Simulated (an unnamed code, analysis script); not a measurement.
# Collinear and non-collinear states of CrSBr, part 2 of 2

Wanted: the lowest arrangement of moments that fits this cell of CrSBr.

unnamed code; PBE with U = 3.5 eV on Cr d, PAW set soft_2.

So far. Step 2 (Two spin channels first): The run ends ferromagnetic on the main sites, with smaller opposed moments on others, with a net moment of 12 μB a cell. Only this order was typed.

## 3. Start: ferro

Level of this step: unnamed-code DFT on spinors from a typed pattern of moment directions; PBE+U, PAW default (unnamed code).

The parallel pattern comes first.

File input.yaml:

```yaml
crystal:
  lattice:
    - [-3.54045614, -4.75547185, 0.0]
    - [-3.54045614, 4.75547185, 0.0]
    - [0.0, 0.0, -8.39404235]
  atoms:
    - { symbol: Cr, position: [0.25, 0.25, 0.1212566], spin: 2.94, spin_axis: [0.0, 0.0, 1.0] }
    - { symbol: Cr, position: [0.75, 0.75, 0.1212566], spin: 2.94, spin_axis: [0.0, 0.0, 1.0] }
    - { symbol: Cr, position: [0.25, 0.75, 0.8787434], spin: 2.94, spin_axis: [0.0, 0.0, 1.0] }
    - { symbol: Cr, position: [0.75, 0.25, 0.8787434], spin: 2.94, spin_axis: [0.0, 0.0, 1.0] }
    - { symbol: S, position: [0.0, 0.5, 0.07049857] }
    - { symbol: S, position: [0.5, 0.0, 0.07049857] }
    - { symbol: S, position: [0.5, 0.5, 0.92950143] }
    - { symbol: S, position: [0.0, 0.0, 0.92950143] }
    - { symbol: Br, position: [0.5, 0.5, 0.33404214] }
    - { symbol: Br, position: [0.0, 0.0, 0.33404214] }
    - { symbol: Br, position: [0.0, 0.5, 0.66595786] }
    - { symbol: Br, position: [0.5, 0.0, 0.66595786] }
kpoints:
  mp_grid: { grid: [4, 4, 3] }
hamiltonian:
  xc: pbe
  hubbard: { sites: [{ species: Cr, l: d, u_eff: 3.5 }] }
scf:
  occupations: { method: fermi_dirac, width: 0.05 }
  max_iter: 120
  convergence: { dr2_threshold: 1.0e-08 }
  lower_state_search: "off"
basis:
  ecutwfc: 420.0
magnetization:
  noncollinear: true
```

Command:

```sh
$ dft run input.yaml --threads 2 --pin off --max-ram 4096MiB --backend cpu --events-out ev --progress --plain --runs-dir out
```

Numbers of over 12 decimals in the logs are rounded to 6 here.

Log:

```text
[...]
Crystal: 12 atoms, lattice volume = 282.653 Å³
Basis set: ecut = 420 eV, 5493 PW (Γ)
Bands: 132, of which v1, the nominal top of the filled ones, is band 108 counted from 1 (107 counted from 0)
Symmetry: 8 space group operations + 8 with time reversal
[...]
k-points: 14 of 48 (time reversal used)
[...]
Starting moments: Σ|m| = 11.76 μB on 4 of 12 sites
[...]
SCF iter   1: F=—  HF=-28264.220124 eV  |F-HF|=—  |Δ(HF+E_count)|=         —  Δρ=1.02e-1  dr2=1.58e2  dr2_m=1.80e0  ethr=3.10e-3  |M|=1.20e1 ∫|m|=1.73e1 μB  |m|>n=0.0e0 m-floor=0.0e0 τ_xc=0.0e0  β_m=1.00  ⟨swp⟩=7.4  Hψ=8189  notcnv=0
[...]
spin=Noncollinear: Kerker preconditioning applied to the charge; magnetization (m_x, m_y, m_z) channels mix plain (no charge-response kernel on spin).
SCF iter   2: F=—  HF=-28256.846074 eV  |F-HF|=—  |Δ(HF+E_count)|=    7.37e0  Δρ=4.95e-2  dr2=3.75e1  dr2_m=2.65e-1  ethr=3.10e-3  |M|=1.20e1 ∫|m|=1.67e1 μB  |m|>n=0.0e0 m-floor=0.0e0 τ_xc=0.0e0  β_m=1.00  ⟨swp⟩=3.4  Hψ=4064  notcnv=0  defer=44
[...]
SCF iter  23: F=-28253.054793 eV  HF=-28253.054793 eV  |F-HF|=1.99e-9  |Δ(HF+E_count)|=   2.53e-8  Δρ=1.15e-6  dr2=6.13e-9  dr2_m=8.99e-11  ethr=9.26e-12  |M|=1.20e1 ∫|m|=1.50e1 μB  |m|>n=0.0e0 m-floor=0.0e0 τ_xc=0.0e0  ⟨swp⟩=9.6  Hψ=7862  notcnv=0
SCF 1 converged in 23 iterations: F = -28253.054793 eV  dr2 = 6.13e-9
[...]
SCF converged after 23 iterations
Stability not checked: this state was not tested for a lower state beside it, because this non-collinear magnet's GGA is evaluated by the locally collinear projection, under which the energy is not smooth in the magnetisation (locally_collinear_gga; see scf.lower_state_search)
Magnetization: |M| = 12.0000 μB,  M = (+0.0000, +0.0000, +12.0000) μB
Absolute magnetization: 15.0237 μB (∫|m|, with the PAW one-centre terms)
Moment direction: held on its axis by an average over the rotations of spin about it
  site 0: m = (+0.0000, +0.0000, +2.9422) μB, |m| = 2.9422 μB  (R = 0.99 Å)
  site 1: m = (+0.0000, +0.0000, +2.9422) μB, |m| = 2.9422 μB  (R = 0.99 Å)
  site 2: m = (+0.0000, +0.0000, +2.9422) μB, |m| = 2.9422 μB  (R = 0.99 Å)
  site 3: m = (+0.0000, +0.0000, +2.9422) μB, |m| = 2.9422 μB  (R = 0.99 Å)
  site 4: m = (+0.0000, +0.0000, -0.2213) μB, |m| = 0.2213 μB  (R = 0.99 Å)
  site 5: m = (+0.0000, +0.0000, -0.2213) μB, |m| = 0.2213 μB  (R = 0.99 Å)
  site 6: m = (+0.0000, +0.0000, -0.2213) μB, |m| = 0.2213 μB  (R = 0.99 Å)
  site 7: m = (+0.0000, +0.0000, -0.2213) μB, |m| = 0.2213 μB  (R = 0.99 Å)
  site 8: m = (+0.0000, +0.0000, -0.0669) μB, |m| = 0.0669 μB  (R = 1.04 Å)
  site 9: m = (+0.0000, +0.0000, -0.0669) μB, |m| = 0.0669 μB  (R = 1.04 Å)
  site 10: m = (+0.0000, +0.0000, -0.0669) μB, |m| = 0.0669 μB  (R = 1.04 Å)
  site 11: m = (+0.0000, +0.0000, -0.0669) μB, |m| = 0.0669 μB  (R = 1.04 Å)
Free energy (F): -28253.054793 eV
[...]
Internal energy: -28253.054633 eV  (E = F + TS)
E sigma→0 (E₀):  -28253.054713 eV
Entropy (-TS):   -0.000160 eV (-0.013 meV/atom)
Fermi energy:    5.399523 eV
[...]
--- Hubbard shell moments (per corrected site; Tr N, ν in electrons; μ in μ_B) ---
  shell 0: Tr N=4.6593  μ_S=(+0.0000, -0.0000, +3.3105)  μ_L=(-0.0000, +0.0000, +0.0000)  μ=(-0.0000, +0.0000, +3.3105)  ν=0.0000 along (+0.000, +0.000, +1.000)
[...]
Occupation matrices written to <dir>
```

Run time: 2 min. Hardware: 2 threads of Arm Neoverse V2, shared host; peak memory 1.7 GiB; 4 min of CPU time.

It ends ferromagnetic; the largest site carries 2.94 μB.

Spin moment in the atom's sphere by atom:

```csv
atom,x (μB),y (μB),z (μB),size
Cr1,0.00,0.00,2.94,2.94
Cr2,0.00,0.00,2.94,2.94
Cr3,0.00,0.00,2.94,2.94
Cr4,0.00,0.00,2.94,2.94
S5,0.00,0.00,-0.22,0.22
S6,0.00,0.00,-0.22,0.22
S7,0.00,0.00,-0.22,0.22
S8,0.00,0.00,-0.22,0.22
Br9,0.00,0.00,-0.07,0.07
Br10,0.00,0.00,-0.07,0.07
Br11,0.00,0.00,-0.07,0.07
Br12,0.00,0.00,-0.07,0.07
```

## 4. Start: random 1

Random directions favour no pattern, so the moments can find one that was not thought of.

input.yaml, the sections that differ from step 3:

```yaml
crystal:
  lattice:
    - [-3.54045614, -4.75547185, 0.0]
    - [-3.54045614, 4.75547185, 0.0]
    - [0.0, 0.0, -8.39404235]
  atoms:
    - { symbol: Cr, position: [0.25, 0.25, 0.1212566], spin: 2.94, spin_axis: [-0.118303, 0.89069, 0.438949] }
    - { symbol: Cr, position: [0.75, 0.75, 0.1212566], spin: 2.94, spin_axis: [-0.362438, -0.268229, -0.892576] }
    - { symbol: Cr, position: [0.25, 0.75, 0.8787434], spin: 2.94, spin_axis: [-0.229838, -0.972447, 0.03901] }
    - { symbol: Cr, position: [0.75, 0.25, 0.8787434], spin: 2.94, spin_axis: [0.856416, 0.360537, 0.369547] }
    - { symbol: S, position: [0.0, 0.5, 0.07049857] }
    - { symbol: S, position: [0.5, 0.0, 0.07049857] }
    - { symbol: S, position: [0.5, 0.5, 0.92950143] }
    - { symbol: S, position: [0.0, 0.0, 0.92950143] }
    - { symbol: Br, position: [0.5, 0.5, 0.33404214] }
    - { symbol: Br, position: [0.0, 0.0, 0.33404214] }
    - { symbol: Br, position: [0.0, 0.5, 0.66595786] }
    - { symbol: Br, position: [0.5, 0.0, 0.66595786] }
output:
  write_density: true
  write_potential: true
  elf: true
  volumetric_format: npy
# kpoints, hamiltonian, scf, basis, magnetization: as in step 3
```

Log:

```text
Cr: projections on atomic orbitals take those of the free atom [Ne] 3s2 3p6 3d5 4s1, of charge +0.00 (hamiltonian.pseudopotentials.projection_atoms); the dataset's partial waves leave at most 7.0e-7 of an orbital's norm unspanned inside its sphere
S: projections on atomic orbitals take those of the free atom [Ne] 3s2 3p4, of charge +0.00 (hamiltonian.pseudopotentials.projection_atoms); the dataset's partial waves leave at most 1.6e-7 of an orbital's norm unspanned inside its sphere
[...]
SCF iter  59: F=—  HF=-28252.794755 eV  |F-HF|=—  |Δ(HF+E_count)|=   2.91e-4  Δρ=4.08e-4  dr2=5.57e-6  dr2_m=2.40e-4  ethr=1.31e-9  |M|=1.15e0 ∫|m|=1.45e1 μB  |m|>n=0.0e0 m-floor=0.0e0 τ_xc=1.2e-1 mc-row=0.0e0  β_m=0.05  ⟨swp⟩=5.3  Hψ=21383  notcnv=0  defer=706  recentre
SCF iter  60: F=—  HF=-28252.794932 eV  |F-HF|=—  |Δ(HF+E_count)|=   1.77e-4  Δρ=2.51e-4  dr2=3.64e-6  dr2_m=8.80e-5  ethr=1.31e-9  |M|=1.26e0 ∫|m|=1.45e1 μB  |m|>n=0.0e0 m-floor=0.0e0 τ_xc=1.5e-1 mc-row=0.0e0  β_m=0.63  ⟨swp⟩=4.9  Hψ=20184  notcnv=0  defer=706
```

Wall time 27 min (2 threads); peak memory 3.2 GiB.

The run was cut off at the time left to it in the session, and no result is taken from it.

## 5. Start: collinear ++--

input.yaml, the sections that differ from step 4:

```yaml
crystal:
  lattice:
    - [-3.54045614, -4.75547185, 0.0]
    - [-3.54045614, 4.75547185, 0.0]
    - [0.0, 0.0, -8.39404235]
  atoms:
    - { symbol: Cr, position: [0.25, 0.25, 0.1212566], spin: 2.94, spin_axis: [0.0, 0.0, 1.0] }
    - { symbol: Cr, position: [0.75, 0.75, 0.1212566], spin: 2.94, spin_axis: [0.0, 0.0, 1.0] }
    - { symbol: Cr, position: [0.25, 0.75, 0.8787434], spin: 2.94, spin_axis: [0.0, 0.0, -1.0] }
    - { symbol: Cr, position: [0.75, 0.25, 0.8787434], spin: 2.94, spin_axis: [0.0, 0.0, -1.0] }
    - { symbol: S, position: [0.0, 0.5, 0.07049857] }
    - { symbol: S, position: [0.5, 0.0, 0.07049857] }
    - { symbol: S, position: [0.5, 0.5, 0.92950143] }
    - { symbol: S, position: [0.0, 0.0, 0.92950143] }
    - { symbol: Br, position: [0.5, 0.5, 0.33404214] }
    - { symbol: Br, position: [0.0, 0.0, 0.33404214] }
    - { symbol: Br, position: [0.0, 0.5, 0.66595786] }
    - { symbol: Br, position: [0.5, 0.0, 0.66595786] }
# kpoints, hamiltonian, scf, basis, magnetization: as in step 4
# output: removed
```

Log:

```text
[...]
Crystal: 12 atoms, lattice volume = 282.653 Å³
Basis set: ecut = 420 eV, 5493 PW (Γ)
Bands: 132, of which v1, the nominal top of the filled ones, is band 108 counted from 1 (107 counted from 0)
Symmetry: 8 space group operations + 8 with time reversal
[...]
k-points: 17 of 48
[...]
Starting moments: Σ|m| = 11.76 μB on 4 of 12 sites
[...]
--- Hubbard shell moments (per corrected site; Tr N, ν in electrons; μ in μ_B) ---
  shell 0: Tr N=4.6527  μ_S=(+0.0000, -0.0000, +3.2564)  μ_L=(+0.0000, -0.0000, +0.0000)  μ=(+0.0000, -0.0000, +3.2564)  ν=0.0000 along (+0.000, +0.000, +1.000)
[...]
shell 2: Tr N=4.6527  μ_S=(+0.0000, -0.0000, -3.2564)  μ_L=(-0.0000, -0.0000, -0.0000)  μ=(-0.0000, -0.0000, -3.2564)  ν=0.0000 along (-0.000, -0.000, -1.000)
[...]
Occupation matrices written to <dir>
[key lines of the parts left out:]
SCF converged after 22 iterations
Magnetization: |M| = 0.0000 μB,  M = (+0.0000, +0.0000, -0.0000) μB
Free energy (F): -28252.810479 eV
Fermi energy:    5.389079 eV
```

The job ended after 2.4 min (2 threads; peak memory 1.8 GiB; 4.7 min of CPU time).

It ends antiferromagnetic; the largest site carries 2.89 μB.

Spin moment in the atom's sphere by atom:

```csv
atom,x (μB),y (μB),z (μB),size
Cr1,0.00,0.00,2.89,2.89
Cr2,0.00,0.00,2.89,2.89
Cr3,0.00,0.00,-2.89,2.89
Cr4,0.00,0.00,-2.89,2.89
S5,0.00,0.00,0.03,0.03
S6,0.00,0.00,0.03,0.03
S7,0.00,0.00,-0.03,0.03
S8,0.00,0.00,-0.03,0.03
Br9,0.00,0.00,-0.05,0.05
Br10,0.00,0.00,-0.05,0.05
Br11,0.00,0.00,0.05,0.05
Br12,0.00,0.00,0.05,0.05
```

## 6. Start: tetrahedral

input.yaml, the sections that differ from step 5:

```yaml
crystal:
  lattice:
    - [-3.54045614, -4.75547185, 0.0]
    - [-3.54045614, 4.75547185, 0.0]
    - [0.0, 0.0, -8.39404235]
  atoms:
    - { symbol: Cr, position: [0.25, 0.25, 0.1212566], spin: 2.94, spin_axis: [0.57735, 0.57735, 0.57735] }
    - { symbol: Cr, position: [0.75, 0.75, 0.1212566], spin: 2.94, spin_axis: [0.57735, -0.57735, -0.57735] }
    - { symbol: Cr, position: [0.25, 0.75, 0.8787434], spin: 2.94, spin_axis: [-0.57735, 0.57735, -0.57735] }
    - { symbol: Cr, position: [0.75, 0.25, 0.8787434], spin: 2.94, spin_axis: [-0.57735, -0.57735, 0.57735] }
    - { symbol: S, position: [0.0, 0.5, 0.07049857] }
    - { symbol: S, position: [0.5, 0.0, 0.07049857] }
    - { symbol: S, position: [0.5, 0.5, 0.92950143] }
    - { symbol: S, position: [0.0, 0.0, 0.92950143] }
    - { symbol: Br, position: [0.5, 0.5, 0.33404214] }
    - { symbol: Br, position: [0.0, 0.0, 0.33404214] }
    - { symbol: Br, position: [0.0, 0.5, 0.66595786] }
    - { symbol: Br, position: [0.5, 0.0, 0.66595786] }
# kpoints, hamiltonian, scf, basis, magnetization: as in step 5
```

Log:

```text
Cr: projections on atomic orbitals take those of the free atom [Ne] 3s2 3p6 3d5 4s1, of charge +0.00 (hamiltonian.pseudopotentials.projection_atoms); the dataset's partial waves leave at most 7.0e-7 of an orbital's norm unspanned inside its sphere
S: projections on atomic orbitals take those of the free atom [Ne] 3s2 3p4, of charge +0.00 (hamiltonian.pseudopotentials.projection_atoms); the dataset's partial waves leave at most 1.6e-7 of an orbital's norm unspanned inside its sphere
[...]
SCF iter  84: F=—  HF=-28252.810170 eV  |F-HF|=—  |Δ(HF+E_count)|=   1.72e-4  Δρ=4.09e-4  dr2=4.38e-6  dr2_m=1.44e-4  ethr=6.40e-11  |M|=9.42e-1 ∫|m|=1.44e1 μB  |m|>n=0.0e0 m-floor=0.0e0 τ_xc=1.7e-1 mc-row=0.0e0  β_m=0.37  ⟨swp⟩=6.8  Hψ=17498  notcnv=0  defer=512
SCF iter  85: F=—  HF=-28252.810311 eV  |F-HF|=—  |Δ(HF+E_count)|=   1.42e-4  Δρ=7.05e-4  dr2=5.39e-6  dr2_m=3.86e-4  ethr=6.40e-11  |M|=1.28e0 ∫|m|=1.44e1 μB  |m|>n=0.0e0 m-floor=0.0e0 τ_xc=2.7e-1 mc-row=0.0e0  β_m=0.11  ⟨swp⟩=7.0  Hψ=19092  notcnv=0  defer=512  recentre
```

Run time: 27 min. Hardware: 2 threads; peak memory 2.5 GiB.

The run was cut off at the time left to it in the session, and no result is taken from it.

## 7. Start: collinear +-+-

input.yaml, the sections that differ from step 6:

```yaml
crystal:
  lattice:
    - [-3.54045614, -4.75547185, 0.0]
    - [-3.54045614, 4.75547185, 0.0]
    - [0.0, 0.0, -8.39404235]
  atoms:
    - { symbol: Cr, position: [0.25, 0.25, 0.1212566], spin: 2.94, spin_axis: [0.0, 0.0, 1.0] }
    - { symbol: Cr, position: [0.75, 0.75, 0.1212566], spin: 2.94, spin_axis: [0.0, 0.0, -1.0] }
    - { symbol: Cr, position: [0.25, 0.75, 0.8787434], spin: 2.94, spin_axis: [0.0, 0.0, 1.0] }
    - { symbol: Cr, position: [0.75, 0.25, 0.8787434], spin: 2.94, spin_axis: [0.0, 0.0, -1.0] }
    - { symbol: S, position: [0.0, 0.5, 0.07049857] }
    - { symbol: S, position: [0.5, 0.0, 0.07049857] }
    - { symbol: S, position: [0.5, 0.5, 0.92950143] }
    - { symbol: S, position: [0.0, 0.0, 0.92950143] }
    - { symbol: Br, position: [0.5, 0.5, 0.33404214] }
    - { symbol: Br, position: [0.0, 0.0, 0.33404214] }
    - { symbol: Br, position: [0.0, 0.5, 0.66595786] }
    - { symbol: Br, position: [0.5, 0.0, 0.66595786] }
# kpoints, hamiltonian, scf, basis, magnetization: as in step 6
```

Log:

```text
[...]
Crystal: 12 atoms, lattice volume = 282.653 Å³
Basis set: ecut = 420 eV, 5493 PW (Γ)
Bands: 132, of which v1, the nominal top of the filled ones, is band 108 counted from 1 (107 counted from 0)
Symmetry: 4 space group operations + 4 with time reversal
[...]
k-points: 20 of 48
[...]
Starting moments: Σ|m| = 11.76 μB on 4 of 12 sites
[...]
shell 2: Tr N=4.6500  μ_S=(+0.0000, -0.0000, +3.2561)  μ_L=(-0.0000, -0.0000, -0.0000)  μ=(-0.0000, -0.0000, +3.2561)  ν=0.0000 along (+0.000, +0.000, +1.000)
  shell 3: Tr N=4.6500  μ_S=(+0.0000, -0.0000, -3.2561)  μ_L=(+0.0000, +0.0000, +0.0000)  μ=(+0.0000, +0.0000, -3.2561)  ν=0.0000 along (-0.000, -0.000, -1.000)
Occupation matrices written to <dir>
[key lines of the parts left out:]
SCF converged after 17 iterations
Magnetization: |M| = 0.0000 μB,  M = (+0.0000, +0.0000, +0.0000) μB
Free energy (F): -28252.778172 eV
Fermi energy:    5.646182 eV
```

Wall time 2 min (2 threads); peak memory 2 GiB; 4.1 min of CPU time.

It ends antiferromagnetic; the largest site carries 2.89 μB.

## 8. Start: random 2

input.yaml, the sections that differ from step 7:

```yaml
crystal:
  lattice:
    - [-3.54045614, -4.75547185, 0.0]
    - [-3.54045614, 4.75547185, 0.0]
    - [0.0, 0.0, -8.39404235]
  atoms:
    - { symbol: Cr, position: [0.25, 0.25, 0.1212566], spin: 2.94, spin_axis: [-0.253763, 0.192499, -0.947918] }
    - { symbol: Cr, position: [0.75, 0.75, 0.1212566], spin: 2.94, spin_axis: [0.369296, -0.079399, 0.925914] }
    - { symbol: Cr, position: [0.25, 0.75, 0.8787434], spin: 2.94, spin_axis: [0.932741, 0.257437, -0.252431] }
    - { symbol: Cr, position: [0.75, 0.25, 0.8787434], spin: 2.94, spin_axis: [-0.884119, -0.461405, -0.073747] }
    - { symbol: S, position: [0.0, 0.5, 0.07049857] }
    - { symbol: S, position: [0.5, 0.0, 0.07049857] }
    - { symbol: S, position: [0.5, 0.5, 0.92950143] }
    - { symbol: S, position: [0.0, 0.0, 0.92950143] }
    - { symbol: Br, position: [0.5, 0.5, 0.33404214] }
    - { symbol: Br, position: [0.0, 0.0, 0.33404214] }
    - { symbol: Br, position: [0.0, 0.5, 0.66595786] }
    - { symbol: Br, position: [0.5, 0.0, 0.66595786] }
# kpoints, hamiltonian, scf, basis, magnetization: as in step 7
```

Log:

```text
Cr: projections on atomic orbitals take those of the free atom [Ne] 3s2 3p6 3d5 4s1, of charge +0.00 (hamiltonian.pseudopotentials.projection_atoms); the dataset's partial waves leave at most 7.0e-7 of an orbital's norm unspanned inside its sphere
S: projections on atomic orbitals take those of the free atom [Ne] 3s2 3p4, of charge +0.00 (hamiltonian.pseudopotentials.projection_atoms); the dataset's partial waves leave at most 1.6e-7 of an orbital's norm unspanned inside its sphere
[...]
SCF iter  64: F=—  HF=-28253.015734 eV  |F-HF|=—  |Δ(HF+E_count)|=   8.45e-3  Δρ=1.08e-3  dr2=6.50e-5  dr2_m=1.53e-3  ethr=4.02e-9  |M|=1.12e1 ∫|m|=1.50e1 μB  |m|>n=0.0e0 m-floor=0.0e0 τ_xc=3.6e-1 mc-row=0.0e0  β_m=0.36  ⟨swp⟩=6.0  Hψ=25201  notcnv=0  defer=784
SCF iter  65: F=—  HF=-28253.028338 eV  |F-HF|=—  |Δ(HF+E_count)|=   1.26e-2  Δρ=1.34e-3  dr2=1.21e-4  dr2_m=2.89e-3  ethr=4.02e-9  |M|=1.15e1 ∫|m|=1.50e1 μB  |m|>n=0.0e0 m-floor=0.0e0 τ_xc=2.8e-1 mc-row=0.0e0  β_m=0.29  ⟨swp⟩=5.9  Hψ=25860  notcnv=0  defer=784  recentre
Error: SIGTERM received: cancelled by the caller after 65 completed SCF iterations
```

Elapsed: 27 min, on 2 threads; peak memory 3.2 GiB.

The run was cut off at the time left to it in the session, and no result is taken from it.

## 9. The textures side by side

The last two columns average e·e over the pairs of the two nearest shells of magnetic atoms: 1 is parallel, −1 opposed.

The states reached:

```csv
start,final state,energy (meV/magnetic atom),net moment (μB/cell),mean moment (μB),least moment (μB),typed angles to the first (deg),final angles to the first (deg),triple product of the first three,"mean cosine, nearest magnetic neighbours",second shell
ferro,ferromagnetic,0,12,2.942,2.942,0 0 0,0 0 0,0,1,1
collinear ++--,antiferromagnetic,61.08,0,2.887,2.887,0 180 180,0 180 180,0,-0.33,1
collinear +-+-,antiferromagnetic,69.16,0,2.89,2.89,180 0 180,180 0 180,0,-0.33,-1
```

## 10. What came out

| Property | Result |
| --- | --- |
| lowest state found | ferromagnetic |
| mean cosine between nearest magnetic neighbours there | 1.0 |
| net moment of the lowest state | 12 μB a cell |
| mean moment in the lowest state | 2.94 μB |

The lowest state found is ferromagnetic, reached from the start «ferro», 61.1 meV a magnetic atom under the next one (antiferromagnetic). No result came from «random 1», «tetrahedral» and «random 2». Without spin–orbit coupling only the angles between moments count. Under a U each start can settle in its own orbital filling, which enters the ranking. Only the listed patterns were tried. The 6 spinor runs took 89 min of wall time, added up. Computed site moments are spin alone, inside a sphere; measured ones hold the orbital part and are lowered by fluctuations.

Computed beside measured:

| quantity | measured | PBE with U = 3.5 eV on Cr d, PAW set soft_2 |
| --- | --- | --- |
| moment (Cr) (μB) | 3.09 | 2.94 (-4.8 %) |

Measured values from arxiv:2203.11785 (2022).

**Verdict.** The moment is off by -4.8 %. No cell relaxation is part of this session.

[Logs and program files are shortened in this print: banners, set-up blocks, solver, clock and traceback lines can be left out without a mark of their own.]

[Logs are printed without paths, hosts, clocks, repeated set-up lines and the standing remarks that a program may print on its own settings, such as how far it seeks lower states.]

[Hosts, paths, dates, database ids (printed as entryN), source tags and the programs' standing remarks are cut or masked in the printed files.]
